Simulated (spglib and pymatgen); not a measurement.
The cell below is in an arbitrary setting: basis, origin, orientation and order of atoms are not standard.

```
CELL_PARAMETERS angstrom
      6.45584    14.79149   -11.52747
     -4.63659    -5.76299    -1.11331
      0.24681     3.73865    13.22611
ATOMIC_POSITIONS crystal
  Al 0.21544 0.01608 0.83223
  Al 0.75194 0.78828 0.11353
  Al 0.75224 0.04188 0.99213
  Al 0.75164 0.11938 0.60883
  Al 0.75054 0.29068 0.88043
  Al 0.54314 0.45128 0.52843
  Al 0.75284 0.72108 0.50883
  Al 0.41824 0.45568 0.78173
  Al 0.41994 0.20688 0.89343
  Al 0.08584 0.45328 0.94303
  Al 0.74484 0.50738 0.21723
  Al 0.42134 0.84038 0.03953
  Al 0.42564 0.99018 0.55663
  Al 0.07844 0.61998 0.20813
  Al 0.41884 0.37818 0.16503
  Al 0.41854 0.70928 0.66033
  Al 0.74914 0.65718 0.73433
  Al 0.08544 0.12228 0.44693
  Al 0.08464 0.04428 0.83083
  Al 0.08504 0.37528 0.32693
  Al 0.62734 0.04628 0.24543
  Al 0.09204 0.87758 0.56573
  Al 0.95504 0.48148 0.94163
  Al 0.41764 0.77648 0.26503
  Pd 0.41354 0.07728 0.21533
  Pd 0.41004 0.30688 0.57353
  Pd 0.75204 0.64818 0.91483
  Pd 0.41844 0.84938 0.85903
  Pd 0.07694 0.48278 0.51753
  Pd 0.08524 0.74878 0.88693
  Pd 0.76044 0.19068 0.20033
  Pd 0.09354 0.01478 0.25633
  Pd 0.75694 0.42028 0.55853
  Tm 0.41694 0.54168 0.41033
  Tm 0.08364 0.28598 0.69363
  Tm 0.75354 0.95588 0.36353
  Tm 0.08684 0.21158 0.08023
```

Question: Determine the space group and list the independent atoms.

Answer: Triclinic, point group -1, Pearson symbol aP37; the primitive cell holds 37 atoms. Sites, in one of the equivalent choices of origin:

Space group P-1 (No. 2); a = b = 7.480 Å, c = 13.042 Å, α = 79.05°, β = 84.53°, γ = 60.14°

| atom | site | symmetry | x | y | z |
|---|---|---|---|---|---|
| Tm | 2i | 1 | 0.1683 | 0.4378 | 0.1917 |
| Tm | 2i | 1 | 0.4984 | 0.7679 | 0.1917 |
| Al | 2i | 1 | 0.8336 | 0.4823 | 0.0555 |
| Al | 2i | 1 | 0.8330 | 0.0209 | 0.4382 |
| Al | 2i | 1 | 0.1667 | 0.3538 | 0.4401 |
| Al | 2i | 1 | 0.1653 | 0.6169 | 0.6718 |
| Al | 2i | 1 | 0.5068 | 0.0568 | 0.3280 |
| Al | 2i | 1 | 0.1596 | 0.7313 | 0.3293 |
| Al | 2i | 1 | 0.4994 | 0.1478 | 0.0555 |
| Al | 2i | 1 | 0.1676 | 0.8172 | 0.0457 |
| Al | 2i | 1 | 0.4998 | 0.3133 | 0.5598 |
| Al | 2i | 1 | 0.1639 | 0.1029 | 0.8165 |
| Al | 2i | 1 | 0.6302 | 0.3082 | 0.1849 |
| Al | 2i | 1 | 0.0421 | 0.1031 | 0.1836 |
| Pd | 2i | 1 | 0.4917 | 0.3883 | 0.3611 |
| Pd | 2i | 1 | 0.1717 | 0.1718 | 0.0001 |
| Pd | 2i | 1 | 0.1668 | 0.2953 | 0.6389 |
| Pd | 2i | 1 | 0.1752 | 0.0467 | 0.3618 |
| Pd | 1e | -1 | 0.5000 | 0.5000 | 0.0000 |

Structure: Materials Project mp-1208006, relaxed with DFT. Analysis: spglib and pymatgen, 0.01 Å.
